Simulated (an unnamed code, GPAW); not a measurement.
# C2 in line between two In chains: relaxation, then transmission at several levels, part 3 of 4

How well does C2 in line between two In chains conduct once its atoms have relaxed, and how much do cheaper levels lose?

GPAW 26.7.0 and the unnamed code; unnamed-code plane waves; relaxation of the junction with the lead ends held (the session's first sound run).

So far, transmission at the Fermi level (one spin): step 3 (plane-wave reference (PBE)) 0.226. Also conductance of the perfect lead (G₀): step 3 3.00.

## (4) Double-zeta polarised basis

The script solves lead and junction separately, takes H and S in the orbital basis, and joins semi-infinite leads through their self-energies; the dzp basis is the working standard.

This step: GPAW LCAO, PAW setups; Landauer transmission from Green's functions with principal layers (ASE), zero bias (GPAW 26.7.0).

File run.py:

```python
import json
import numpy as np
from ase import Atoms
from ase.transport.calculators import TransportCalculator
from gpaw import GPAW, FermiDirac
from gpaw.lcao.tools import get_lcao_hamiltonian
from scipy.linalg import eigh

# The junction with lead layers at both ends, along the third cell vector
device = Atoms(
    ['In', 'In', 'In', 'In', 'In', 'In', 'C', 'C', 'In', 'In', 'In', 'In', 'In', 'In'],
    positions=[
        [4.50000, 4.50000, 1.47500],
        [4.50000, 4.50000, 4.42500],
        [4.50000, 4.50000, 7.37500],
        [4.50000, 4.50000, 10.32500],
        [5.55227, 4.26173, 13.26338],
        [4.12342, 4.53963, 16.12136],
        [4.57612, 4.43397, 18.26804],
        [4.55661, 4.41521, 19.51722],
        [4.69539, 4.84083, 21.66669],
        [4.21859, 3.45903, 24.51906],
        [4.50000, 4.50000, 27.45640],
        [4.50000, 4.50000, 30.40640],
        [4.50000, 4.50000, 33.35640],
        [4.50000, 4.50000, 36.30640]],
    cell=[[9.0, 0.0, 0.0], [0.0, 9.0, 0.0], [0.0, 0.0, 37.7814]],
    pbc=True)

# One principal layer of the lead: the first 3 atoms of the device
lead = Atoms(
    ['In', 'In', 'In'],
    positions=[
        [4.50000, 4.50000, 1.47500],
        [4.50000, 4.50000, 4.42500],
        [4.50000, 4.50000, 7.37500]],
    cell=[[9.0, 0.0, 0.0], [0.0, 9.0, 0.0], [0.0, 0.0, 8.85]],
    pbc=True)

settings = dict(mode='lcao', basis='dzp', xc='PBE', h=0.2,
                occupations=FermiDirac(0.1), maxiter=250,
                mixer=dict(beta=0.1, nmaxold=8, weight=100.0),
                convergence=dict(density=0.0001))
energies = np.arange(-2, 2 + 1e-9, 0.025)
eta = 0.0001
n1, n2 = 1, 1
# k and -k transmit alike, so half of the mesh across the current serves
mesh = [(i, j) for i in range(n1) for j in range(n2) if (i, j) <= (-i % n1, -j % n2)]
weights = np.array([1 if (i, j) == (-i % n1, -j % n2) else 2 for i, j in mesh]) / (n1 * n2)


def ground_state(atoms, size, txt):
    atoms.calc = GPAW(kpts={'size': size, 'gamma': True}, symmetry={'tolerance': 1e-3}, txt=txt, **settings)
    atoms.get_potential_energy()
    return atoms.calc.get_fermi_level()


def blocks(atoms, fermi, points, nz, cells):
    """H - E_F S and S between cell 0 and the cells above it, at each point across the current."""
    kz = np.arange(nz) / nz
    calc = atoms.calc.fixed_density(kpts=[(*k, z) for k in points for z in kz], symmetry='off', txt=None)
    H, S = get_lcao_hamiltonian(calc)
    H = (H - fermi * S).reshape(len(H), len(points), nz, *S.shape[1:])
    S = S.reshape(H.shape[1:])
    phases = [np.exp(-2j * np.pi * kz * R) / nz for R in cells]
    return [(np.einsum('skzij,z->ksij', H, p), np.einsum('kzij,z->kij', S, p)) for p in phases]


def pair(a, b):
    return np.block([[a, b], [b.T.conj(), a]])


def count_channels(h, s, cells, nk=240):
    """Half the number of times that the lead's bands cross each energy, unfolded to its shortest repeat."""
    b = len(h) // cells
    bands = []
    for k in (np.arange(nk + 1) + 0.5) / nk:
        hk, sk = h[:b, :b].copy(), s[:b, :b].copy()
        for R in range(1, cells):
            phase, block = np.exp(2j * np.pi * k * R), slice(R * b, (R + 1) * b)
            hk += h[:b, block] * phase + (h[:b, block] * phase).T.conj()
            sk += s[:b, block] * phase + (s[:b, block] * phase).T.conj()
        w, u = eigh(sk)
        x = u[:, w > 1e-5] / w[w > 1e-5]**0.5  # drop near-dependent combinations
        bands.append(np.r_[eigh(x.T.conj() @ hk @ x, eigvals_only=True), [1e9] * (w <= 1e-5).sum()])
    below = np.array(bands)[:, :, None] < energies
    return (below[1:] != below[:-1]).sum((0, 1)) / 2


fermi_lead = ground_state(lead, (1, 1, 13), 'lead.txt')
fermi_device = ground_state(device, (1, 1, 2), 'device.txt')
T, channels, eigen, tail, misfit, shifts = [], [], [], 0.0, 0.0, []
for first in range(0, len(mesh), 566):
    points = [(i / n1, j / n2) for i, j in mesh[first:first + 566]]
    (H0k, S0k), (H1k, S1k), (H2k, _) = blocks(lead, fermi_lead, points, 5, range(3))
    [(Hk, Sk)] = blocks(device, fermi_device, points, 2, [0])
    tail = max(tail, abs(H2k).max())
    for H0, S0, H1, S1, H, S in zip(H0k, S0k, H1k, S1k, Hk, Sk):
        n = len(S0)
        # Shift the lead onto the potential of the device's first layer
        shift = ((H[:, 0, 0] - H0[:, 0, 0]) / S0[0, 0]).real.mean()
        shifts.append(shift)
        misfit = max(misfit, abs(H[:, :n, :n] - H0 - shift * S0).max())
        Tk, Ck, Ek = [], [], []
        for s in range(len(H)):
            t = s % len(H0)  # a lead without moments serves both spins
            h1, s1 = pair(H0[t] + shift * S0, H1[t] + shift * S1), pair(S0, S1)
            leads = dict(h1=h1, s1=s1, energies=energies, eta=eta, eta1=eta, eta2=eta)
            calc = TransportCalculator(h=H[s], s=S, eigenchannels=3, **leads)
            Tk.append(calc.get_transmission())
            Ek.append(np.sort(calc.eigenchannels_ne, axis=0)[::-1])
            Ck.append(count_channels(h1, s1, 6))
        T.append(Tk)
        channels.append(Ck)
        eigen.append(Ek)
T, channels = np.array(T), np.array(channels)
mean, open_channels = np.einsum('kse,k->se', T, weights), np.einsum('kse,k->se', channels, weights)

print(f'basis functions: device {len(S)}, principal layer {n}')
print(f'Fermi level: lead {fermi_lead:.4f} eV, device {fermi_device:.4f} eV; lead shifted by {np.mean(shifts):.4f} eV')
print(f'largest coupling past the next layer {tail:.2e} eV, largest misfit of the first layer {misfit:.3f} eV')
print('  E-E_F (eV)   ' + 'T (one spin)  channels')
for e, t, c in zip(energies, mean.T, open_channels.T):
    print(f'{e:10.3f}  ', *[f'{x:11.4e}' for x in t], *[f'{x:9.4f}' for x in c])

kT = 8.617333e-5 * 300
fine = np.linspace(energies[0], energies[-1], 4001)
both = np.exp(np.interp(fine, energies, np.log(np.maximum(mean.sum(0) * 2 / len(mean), 1e-30))))
fermi = lambda mu: 1 / (1 + np.exp(np.clip((fine - mu) / kT, -200, 200)))
slope = fermi(0) * (1 - fermi(0)) / kT
G = np.trapezoid(both * slope, fine) / 2
seebeck = -np.trapezoid(both * slope * fine, fine) / (2 * G * 300) * 1e6
print(f'conductance at 300 K: {G:.5g} G0 a cell; thermopower {seebeck:.4g} uV/K')
bias = [0.1, 0.2, 0.5, 1.0, 1.5, 2.0]
current = [38.74 * np.trapezoid(both * (fermi(V / 2) - fermi(-V / 2)), fine) for V in bias]
for V, I in zip(bias, current):
    print(f'current from the zero-bias T(E) at {V} V: {I:.5g} uA')
zero = abs(energies).argmin()
json.dump(dict(energies=energies.tolist(), T=mean.tolist(), channels=open_channels.tolist(), G=G, seebeck=seebeck,
               bias=bias, current=current, tail=tail, misfit=misfit, shift=np.mean(shifts), n_device=len(S), n_lead=n,
               fermi=[fermi_lead, fermi_device], energy=device.get_potential_energy(),
               moments=device.get_magnetic_moments().tolist(), mesh=mesh, weights=weights.tolist(),
               T_k=T[:, :, zero].tolist(), eigen=np.array(eigen[0]).tolist()), open('result.json', 'w'))
```

Started as:

```sh
$ OMP_NUM_THREADS=1 OPENBLAS_NUM_THREADS=1 python run.py
```

Output:

```text
basis functions: device 302, principal layer 69
Fermi level: lead -2.2014 eV, device -2.1711 eV; lead shifted by -0.0026 eV
largest coupling past the next layer 1.88e-06 eV, largest misfit of the first layer 0.075 eV
  E-E_F (eV)   T (one spin)  channels
    -2.000    2.7810e-01    1.0000
    -1.975    4.0380e-02    1.0000
    -1.950    3.6022e-07    0.0000
    -1.925    1.1156e-07    0.0000
    -1.900    6.2919e-08    0.0000
    -1.875    4.8436e-08    0.0000
    -1.850    4.7959e-08    0.0000
    -1.825    6.3224e-08    0.0000
    -1.800    1.3448e-07    0.0000
    -1.775    1.5680e-06    0.0000
    -1.750    3.1146e-07    0.0000
    -1.725    4.0090e-08    0.0000
    -1.700    1.3131e-08    0.0000
    -1.675    6.0314e-09    0.0000
    -1.650    3.3400e-09    0.0000
    -1.625    2.0954e-09    0.0000
[...]
1.825    1.2283e+00    3.0000
     1.850    1.1737e+00    3.0000
     1.875    1.1278e+00    3.0000
     1.900    1.0713e+00    3.0000
     1.925    1.0135e+00    3.0000
     1.950    9.5484e-01    3.0000
     1.975    8.9611e-01    3.0000
     2.000    8.3813e-01    3.0000
conductance at 300 K: 0.25253 G0 a cell; thermopower -31.56 uV/K
current from the zero-bias T(E) at 0.1 V: 1.9443 uA
current from the zero-bias T(E) at 0.2 V: 3.8236 uA
current from the zero-bias T(E) at 0.5 V: 9.3074 uA
current from the zero-bias T(E) at 1.0 V: 23.126 uA
current from the zero-bias T(E) at 1.5 V: 43.293 uA
current from the zero-bias T(E) at 2.0 V: 68.395 uA
```

This step gave:

```
conductance                                    : 0.2525 G₀
largest coupling past the next principal layer : 1.88e-6 eV
largest misfit of the first principal layer    : 0.07472 eV
shift that aligns the lead                     : -0.002647 eV
basis functions of the junction                : 302
basis functions of a principal layer           : 69
transmission at the Fermi level (one spin)     : 0.2576
```

One spin. Table of transmission, zone mean by energy, zero at the Fermi level:

| energy (eV) | transmission, zone mean |
| --- | --- |
| -2.000 | 0.278 |
| -1.900 | 6.3e-8 |
| -1.800 | 1.3e-7 |
| -1.700 | 1.3e-8 |
| -1.600 | 1.4e-9 |
| -1.500 | 6.3e-10 |
| -1.400 | 7.1e-10 |
| -1.300 | 5.5e-9 |
| -1.200 | 0.00800 |
| -1.100 | 0.00941 |
| -1.000 | 0.00754 |
| -0.900 | 0.00529 |
| -0.800 | 0.00345 |
| -0.700 | 0.00210 |
| -0.600 | 0.00119 |
| -0.500 | 6.1e-4 |
| -0.400 | 2.6e-4 |
| -0.300 | 7.1e-5 |
| -0.200 | 9.5e-6 |
| -0.100 | 0.126 |
| 0.000 | 0.258 |
| 0.100 | 0.348 |
| 0.200 | 0.451 |
| 0.300 | 0.585 |
| 0.400 | 0.747 |
| 0.500 | 0.893 |
| 0.600 | 1.02 |
| 0.700 | 1.12 |
| 0.800 | 1.22 |
| 0.900 | 1.32 |
| 1.000 | 1.40 |
| 1.100 | 1.45 |
| 1.200 | 1.48 |
| 1.300 | 1.49 |
| 1.400 | 1.49 |
| 1.450 | 1.50 |
| 1.500 | 1.49 |
| 1.600 | 1.47 |
| 1.700 | 1.41 |
| 1.800 | 1.27 |
| 1.900 | 1.07 |
| 2.000 | 0.838 |

Crossings of the lead's bands, unfolded to its shortest repeat. The open channels, zone mean by energy, zero at the Fermi level:

| energy (eV) | open channels, zone mean |
| --- | --- |
| -2.000 | 1 |
| -1.900 | 0 |
| -1.800 | 0 |
| -1.700 | 0 |
| -1.600 | 0 |
| -1.500 | 0 |
| -1.400 | 0 |
| -1.300 | 0 |
| -1.200 | 1 |
| -1.100 | 1 |
| -1.000 | 1 |
| -0.900 | 1 |
| -0.800 | 1 |
| -0.700 | 1 |
| -0.600 | 1 |
| -0.500 | 1 |
| -0.400 | 1 |
| -0.300 | 1 |
| -0.200 | 1 |
| -0.100 | 3 |
| 0.000 | 3 |
| 0.100 | 3 |
| 0.200 | 3 |
| 0.300 | 3 |
| 0.400 | 3 |
| 0.500 | 3 |
| 0.600 | 3 |
| 0.700 | 3 |
| 0.800 | 3 |
| 0.900 | 3 |
| 1.000 | 3 |
| 1.100 | 3 |
| 1.200 | 3 |
| 1.300 | 3 |
| 1.400 | 3 |
| 1.500 | 3 |
| 1.600 | 3 |
| 1.700 | 3 |
| 1.800 | 3 |
| 1.900 | 3 |
| 2.000 | 3 |

Not self-consistent under bias; the bias window is split evenly. The current through one cell, from the zero-bias transmission by bias:

| bias (V) | current through one cell, from the zero-bias transmission (μA) |
| --- | --- |
| 0.100 | 1.94 |
| 0.200 | 3.82 |
| 0.500 | 9.31 |
| 1.000 | 23.1 |
| 1.500 | 43.3 |
| 2.000 | 68.4 |

Transmission of the three most open eigenchannels against energy, zero at the Fermi level:

| energy (eV) | channel 1 | channel 2 | channel 3 |
| --- | --- | --- | --- |
| -2.000 | 0.278 | 0 | 0 |
| -1.900 | 6.3e-8 | 0 | 0 |
| -1.800 | 1.3e-7 | 0 | 0 |
| -1.700 | 1.3e-8 | 0 | 0 |
| -1.600 | 1.4e-9 | 0 | 0 |
| -1.500 | 6.3e-10 | 0 | 0 |
| -1.400 | 7.1e-10 | 0 | 0 |
| -1.300 | 5.5e-9 | 0 | 0 |
| -1.200 | 0.00800 | 0 | 0 |
| -1.100 | 0.00941 | 0 | 0 |
| -1.000 | 0.00754 | 0 | 0 |
| -0.900 | 0.00529 | 0 | 0 |
| -0.800 | 0.00345 | 0 | 0 |
| -0.700 | 0.00210 | 0 | 0 |
| -0.600 | 0.00119 | 0 | 0 |
| -0.500 | 6.1e-4 | 0 | 0 |
| -0.400 | 2.6e-4 | 0 | 0 |
| -0.300 | 7.1e-5 | 1.3e-11 | 0 |
| -0.200 | 8.7e-6 | 8.0e-7 | 2.9e-11 |
| -0.100 | 0.0751 | 0.0501 | 6.5e-4 |
| 0.000 | 0.153 | 0.104 | 0.00144 |
| 0.100 | 0.200 | 0.146 | 0.00212 |
| 0.200 | 0.251 | 0.197 | 0.00284 |
| 0.300 | 0.318 | 0.263 | 0.00375 |
| 0.400 | 0.399 | 0.343 | 0.00496 |
| 0.500 | 0.469 | 0.418 | 0.00671 |
| 0.600 | 0.525 | 0.483 | 0.00920 |
| 0.700 | 0.571 | 0.540 | 0.0127 |
| 0.800 | 0.613 | 0.594 | 0.0173 |
| 0.900 | 0.654 | 0.642 | 0.0230 |
| 1.000 | 0.689 | 0.679 | 0.0294 |
| 1.100 | 0.715 | 0.700 | 0.0357 |
| 1.200 | 0.733 | 0.706 | 0.0404 |
| 1.300 | 0.746 | 0.702 | 0.0425 |
| 1.400 | 0.760 | 0.693 | 0.0419 |
| 1.500 | 0.773 | 0.681 | 0.0389 |
| 1.600 | 0.777 | 0.662 | 0.0345 |
| 1.700 | 0.758 | 0.622 | 0.0297 |
| 1.800 | 0.700 | 0.549 | 0.0250 |
| 1.900 | 0.605 | 0.446 | 0.0206 |
| 2.000 | 0.488 | 0.333 | 0.0169 |

At the Fermi level T is 0.258 against 0.226 in plane waves. Couplings past the next layer reach 1.9e-6 eV, small enough to drop; the matrix elements of the cell's first layer differ from the bulk lead's by up to 0.075 eV. That layer keeps its own values in the calculation, and only beyond it is the lead taken as perfect. The Fermi levels of lead and junction count from different zeros of potential, one for each periodic cell; with both set to zero, the small remaining shift is what aligns them. By hand: G = 0.2525 × 77.48 μS = 19.6 μS, a resistance of 51.1 kΩ; at 0.1 V a linear junction would pass 1.96 μA, and the integral over the bias window gives 1.94 μA.

## (5) GPAW, szp: basis = "szp(dzp)"

The second zeta is dropped, the polarisation orbitals stay.

run.py, as its differences from that of step 4:

```diff
@@ -39,3 +39,3 @@
 
-settings = dict(mode='lcao', basis='dzp', xc='PBE', h=0.2,
+settings = dict(mode='lcao', basis='szp(dzp)', xc='PBE', h=0.2,
                 occupations=FermiDirac(0.1), maxiter=250,
```

Output:

```text
basis functions: device 186, principal layer 42
Fermi level: lead -2.3506 eV, device -2.3155 eV; lead shifted by -0.0005 eV
largest coupling past the next layer 1.86e-06 eV, largest misfit of the first layer 0.078 eV
  E-E_F (eV)   T (one spin)  channels
    -2.000    3.3435e-08    0.0000
    -1.975    2.8179e-08    0.0000
    -1.950    2.9246e-08    0.0000
[...]
1.975    9.7254e-01    3.0000
     2.000    9.1232e-01    3.0000
conductance at 300 K: 0.21398 G0 a cell; thermopower -31.82 uV/K
current from the zero-bias T(E) at 0.1 V: 1.6474 uA
current from the zero-bias T(E) at 0.2 V: 3.2378 uA
current from the zero-bias T(E) at 0.5 V: 7.8554 uA
current from the zero-bias T(E) at 1.0 V: 19.697 uA
current from the zero-bias T(E) at 1.5 V: 37.949 uA
current from the zero-bias T(E) at 2.0 V: 61.544 uA
```

This step gave:

```
conductance                                    : 0.2140 G₀
largest coupling past the next principal layer : 1.86e-6 eV
largest misfit of the first principal layer    : 0.07818 eV
shift that aligns the lead                     : -4.65e-4 eV
basis functions of the junction                : 186
basis functions of a principal layer           : 42
transmission at the Fermi level (one spin)     : 0.2182
```

One spin. Table of transmission, zone mean by energy, zero at the Fermi level:

| energy (eV) | transmission, zone mean |
| --- | --- |
| -2.000 | 3.3e-8 |
| -1.900 | 8.3e-8 |
| -1.800 | 8.2e-9 |
| -1.700 | 7.7e-10 |
| -1.600 | 2.5e-10 |
| -1.500 | 1.6e-10 |
| -1.400 | 1.9e-10 |
| -1.300 | 6.4e-10 |
| -1.200 | 0.00277 |
| -1.100 | 0.00598 |
| -1.000 | 0.00567 |
| -0.900 | 0.00440 |
| -0.800 | 0.00307 |
| -0.700 | 0.00199 |
| -0.600 | 0.00118 |
| -0.500 | 6.3e-4 |
| -0.400 | 2.8e-4 |
| -0.300 | 8.5e-5 |
| -0.200 | 1.1e-5 |
| -0.100 | 0.107 |
| 0.000 | 0.218 |
| 0.100 | 0.295 |
| 0.200 | 0.382 |
| 0.300 | 0.499 |
| 0.400 | 0.646 |
| 0.500 | 0.789 |
| 0.600 | 0.916 |
| 0.700 | 1.03 |
| 0.800 | 1.14 |
| 0.900 | 1.24 |
| 1.000 | 1.34 |
| 1.100 | 1.41 |
| 1.200 | 1.46 |
| 1.300 | 1.49 |
| 1.400 | 1.51 |
| 1.500 | 1.52 |
| 1.525 | 1.52 |
| 1.600 | 1.52 |
| 1.700 | 1.47 |
| 1.800 | 1.35 |
| 1.900 | 1.15 |
| 2.000 | 0.912 |

The conductance, 0.214 G₀, lies 15 % below that of the dzp run.

## (6) Minimal basis

One function for each valence shell of the setup, as for a first survey of a large system.

run.py, as its differences from that of step 5:

```diff
@@ -39,3 +39,3 @@
 
-settings = dict(mode='lcao', basis='szp(dzp)', xc='PBE', h=0.2,
+settings = dict(mode='lcao', basis='sz(dzp)', xc='PBE', h=0.2,
                 occupations=FermiDirac(0.1), maxiter=250,
```

Output:

```text
basis functions: device 116, principal layer 27
Fermi level: lead -2.2681 eV, device -2.2219 eV; lead shifted by -0.0001 eV
largest coupling past the next layer 1.93e-06 eV, largest misfit of the first layer 0.074 eV
  E-E_F (eV)   T (one spin)  channels
    -2.000    8.8512e-01    1.0000
    -1.975    8.4711e-01    1.0000
    -1.950    7.9615e-01    1.0000
[...]
1.975    1.0176e+00    3.0000
     2.000    9.6279e-01    3.0000
conductance at 300 K: 0.1977 G0 a cell; thermopower -29.29 uV/K
current from the zero-bias T(E) at 0.1 V: 1.5268 uA
current from the zero-bias T(E) at 0.2 V: 3.0265 uA
current from the zero-bias T(E) at 0.5 V: 7.4557 uA
current from the zero-bias T(E) at 1.0 V: 18.64 uA
current from the zero-bias T(E) at 1.5 V: 35.93 uA
current from the zero-bias T(E) at 2.0 V: 58.082 uA
```

This step gave:

| Quantity | Value |
| --- | --- |
| conductance | 0.1977 G₀ |
| largest coupling past the next principal layer | 1.93e-6 eV |
| largest misfit of the first principal layer | 0.07377 eV |
| shift that aligns the lead | -1.05e-4 eV |
| basis functions of the junction | 116 |
| basis functions of a principal layer | 27 |
| transmission at the Fermi level (one spin) | 0.1997 |

One spin. Table of transmission, zone mean by energy, zero at the Fermi level:

| energy (eV) | transmission, zone mean |
| --- | --- |
| -2.000 | 0.885 |
| -1.800 | 2.3e-6 |
| -1.600 | 2.1e-9 |
| -1.400 | 5.5e-10 |
| -1.200 | 0.00467 |
| -1.000 | 0.00704 |
| -0.800 | 0.00340 |
| -0.600 | 0.00120 |
| -0.400 | 2.6e-4 |
| -0.200 | 2.1e-5 |
| 0.000 | 0.200 |
| 0.200 | 0.357 |
| 0.400 | 0.610 |
| 0.600 | 0.870 |
| 0.800 | 1.07 |
| 1.000 | 1.26 |
| 1.200 | 1.40 |
| 1.400 | 1.46 |
| 1.500 | 1.46 |
| 1.600 | 1.46 |
| 1.800 | 1.33 |
| 2.000 | 0.963 |

The conductance, 0.198 G₀, lies 22 % below that of the dzp run.

## (7) RPBE in the dzp basis: xc = "RPBE"

Back in the dzp basis, the functional changes from PBE to RPBE, to set the spread between functionals beside that between bases.

run.py, as its differences from that of step 6:

```diff
@@ -39,3 +39,3 @@
 
-settings = dict(mode='lcao', basis='sz(dzp)', xc='PBE', h=0.2,
+settings = dict(mode='lcao', basis='dzp', xc='RPBE', h=0.2,
                 occupations=FermiDirac(0.1), maxiter=250,
```

Output:

```text
basis functions: device 302, principal layer 69
Fermi level: lead -2.0811 eV, device -2.0510 eV; lead shifted by -0.0030 eV
largest coupling past the next layer 1.88e-06 eV, largest misfit of the first layer 0.071 eV
  E-E_F (eV)   T (one spin)  [channel counts left out]
    -2.000    4.8097e-01
    -1.975    3.3230e-01
    -1.950    1.2953e-01
[...]
1.975    8.6750e-01
     2.000    8.1109e-01
conductance at 300 K: 0.24005 G0 a cell; thermopower -30.93 uV/K
current from the zero-bias T(E) at 0.1 V: 1.8488 uA
current from the zero-bias T(E) at 0.2 V: 3.6387 uA
current from the zero-bias T(E) at 0.5 V: 8.8947 uA
current from the zero-bias T(E) at 1.0 V: 22.285 uA
current from the zero-bias T(E) at 1.5 V: 42.069 uA
current from the zero-bias T(E) at 2.0 V: 66.79 uA
```

This step gave:

```
conductance                                    : 0.2400 G₀
largest coupling past the next principal layer : 1.88e-6 eV
largest misfit of the first principal layer    : 0.07100 eV
shift that aligns the lead                     : -0.002990 eV
basis functions of the junction                : 302
basis functions of a principal layer           : 69
transmission at the Fermi level (one spin)     : 0.2445
```

One spin. Transmission, zone mean against energy, zero at the Fermi level:

| energy (eV) | transmission, zone mean |
| --- | --- |
| -2.000 | 0.481 |
| -1.900 | 1.9e-7 |
| -1.800 | 1.8e-7 |
| -1.700 | 1.9e-8 |
| -1.600 | 1.9e-9 |
| -1.500 | 7.9e-10 |
| -1.400 | 9.1e-10 |
| -1.300 | 1.2e-8 |
| -1.200 | 0.00933 |
| -1.100 | 0.0101 |
| -1.000 | 0.00789 |
| -0.900 | 0.00546 |
| -0.800 | 0.00352 |
| -0.700 | 0.00213 |
| -0.600 | 0.00120 |
| -0.500 | 6.1e-4 |
| -0.400 | 2.6e-4 |
| -0.300 | 7.3e-5 |
| -0.200 | 1.0e-5 |
| -0.100 | 0.122 |
| 0.000 | 0.245 |
| 0.100 | 0.330 |
| 0.200 | 0.432 |
| 0.300 | 0.569 |
| 0.400 | 0.730 |
| 0.500 | 0.875 |
| 0.600 | 0.997 |
| 0.700 | 1.10 |
| 0.800 | 1.20 |
| 0.900 | 1.30 |
| 1.000 | 1.38 |
| 1.100 | 1.43 |
| 1.200 | 1.46 |
| 1.300 | 1.47 |
| 1.375 | 1.47 |
| 1.400 | 1.47 |
| 1.500 | 1.47 |
| 1.600 | 1.45 |
| 1.700 | 1.38 |
| 1.800 | 1.24 |
| 1.900 | 1.04 |
| 2.000 | 0.811 |

The conductance, 0.240 G₀, lies 4.9 % below that of the dzp run.

[end of part 3 of 4]

[Logs are printed without paths, hosts, clocks, repeated set-up lines and the standing remarks that a program may print on its own settings, such as how far it seeks lower states.]

[Hosts, paths, dates, database ids (printed as entryN), source tags and the programs' standing remarks are cut or masked in the printed files.]
